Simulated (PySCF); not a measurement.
Gas-phase reaction: 3 BCl + 2 HF ⇌ 2 BClF + BH2Cl

Computed with PySCF (xtb for GFN2) and rigid-rotor harmonic-oscillator thermochemistry at 1 bar. † marks an energy on the PBE0/def2-TZVP geometry and frequencies; other levels use their own. 6-31G* has spherical d functions here. Open shells (unrestricted): BClF (multiplicity 2); the rest are closed-shell singlets. GFN2 has no spin-polarisation term. BH2Cl: computed as isolated molecules; such fragments, hydroxides, amides, oligomers or adducts are transient or little studied in the gas.

```csv
level,"ΔH°(298 K), kJ"
GFN2-xTB,-705
HF/6-31G*,-782
HF/def2-TZVP†,___
M06-2X/def2-TZVP†,-678
PBE/def2-SVP,___
ωB97M-V/def2-TZVP†,___
```

Q: What belongs in the gaps?

A: 
- HF/def2-TZVP†, ΔH°(298 K), kJ: -702
- PBE/def2-SVP, ΔH°(298 K), kJ: -760
- ωB97M-V/def2-TZVP†, ΔH°(298 K), kJ: -623
